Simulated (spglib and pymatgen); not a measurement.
**KNdO$_{2}$: one structure**

```
CELL_PARAMETERS angstrom
      3.61483     0.00000     0.00000
     -1.80742     3.13053     0.00000
      0.00000     0.00000    12.53689
ATOMIC_POSITIONS crystal
  K  0.33333 0.66667 0.75000
  K  0.66667 0.33333 0.25000
  Nd 0.00000 0.00000 0.00000
  Nd 0.00000 0.00000 0.50000
  O  0.33333 0.66667 0.40372
  O  0.66667 0.33333 0.59628
  O  0.66667 0.33333 0.90372
  O  0.33333 0.66667 0.09628
```

Task: Give the reciprocal lattice vectors (with 2π) and the volume of the Brillouin zone.

Result: rows in 1/Å:
```
1.7382  1.0035  0.0000
0.0000  2.0071  0.0000
0.0000  0.0000  0.5012
```

Zone volume 1.748 Å⁻³.

Task: How many irreducible k-points remain of a Γ-centred 7×7×2 mesh, with time reversal?

Result: 16 of 98.

Task: Give a standard band path and its points in this reciprocal basis.

Result: This is not unique; one that fits is the path of Hinuma et al. (seekpath, lattice type hP2): Γ–M, M–K, K–Γ, Γ–A, A–L, L–H, H–A, L–M, H–K.

```json
[
 {"point": "Γ", "k1": "0.0000", "k2": "0.0000", "k3": "0.0000"},
 {"point": "M", "k1": "0.5000", "k2": "0.0000", "k3": "0.0000"},
 {"point": "K", "k1": "0.3333", "k2": "0.3333", "k3": "0.0000"},
 {"point": "A", "k1": "0.0000", "k2": "0.0000", "k3": "0.5000"},
 {"point": "L", "k1": "0.5000", "k2": "0.0000", "k3": "0.5000"},
 {"point": "H", "k1": "0.3333", "k2": "0.3333", "k3": "0.5000"}
]
```

The structure is the DFT-relaxed one (GGA, GGA+U or r2SCAN) of Materials Project entry mp-768864. Analysis: spglib and pymatgen, 0.01 Å.
